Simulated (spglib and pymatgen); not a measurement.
Total pair distribution g(r) of the ideal crystal, all pairs weighted alike, broadened by a Gaussian of σ = 0.08 Å:

| r (Å) | g(r) |
|---|---|
| 2.1 | 0.00 |
| 2.2 | 0.03 |
| 2.3 | 0.74 |
| 2.4 | 4.06 |
| 2.5 | 4.94 |
| 2.6 | 1.37 |
| 2.7 | 0.36 |
| 2.8 | 1.39 |
| 2.9 | 1.86 |
| 3.0 | 1.04 |
| 3.1 | 1.33 |
| 3.2 | 1.44 |
| 3.3 | 1.02 |
| 3.4 | 0.24 |
| 3.5 | 0.01 |
| 3.6 | 0.01 |
| 3.7 | 0.05 |
| 3.8 | 0.09 |
| 3.9 | 0.33 |
| 4.0 | 0.59 |
| 4.1 | 0.45 |
| 4.2 | 1.67 |
| 4.3 | 2.98 |
| 4.4 | 1.28 |
| 4.5 | 0.21 |
| 4.6 | 0.75 |
| 4.7 | 1.93 |
| 4.8 | 2.00 |
| 4.9 | 2.13 |
| 5.0 | 1.96 |
| 5.1 | 0.72 |
| 5.2 | 0.08 |
| 5.3 | 0.04 |
| 5.4 | 0.36 |
| 5.5 | 1.13 |
| 5.6 | 1.24 |
| 5.7 | 0.78 |
| 5.8 | 0.84 |
| 5.9 | 0.70 |
| 6.0 | 0.29 |

Which structure gives this pair distribution?
A) La2AlNi9, Cmmm (No. 65), a = 5.0204 Å, b = 8.5367 Å, c = 7.9873 Å, α = β = γ = 90.00°
B) LaNiGe3, I4mm (No. 107), a = b = 4.4021 Å, c = 9.6821 Å, α = β = γ = 90.00°
C) La2CdNi2, Cmmm (No. 65), a = 4.0052 Å, b = 14.9336 Å, c = 3.8402 Å, α = β = γ = 90.00°
D) La(NiAs)2, I4/mmm (No. 139), a = b = 4.1107 Å, c = 10.0364 Å, α = β = γ = 90.00°

A, La2AlNi9, Cmmm (No. 65), a = 5.0204 Å, b = 8.5367 Å, c = 7.9873 Å, α = β = γ = 90.00°

Other candidates: La(NiAs)2, DFT-relaxed, Materials Project mp-5982; LaNiGe3, DFT-relaxed, Materials Project mp-1207245; La2CdNi2, DFT-relaxed, Materials Project mp-1207146.

Structure: Materials Project mp-568040, relaxed with DFT. Worked out with spglib and pymatgen to 0.01 Å.
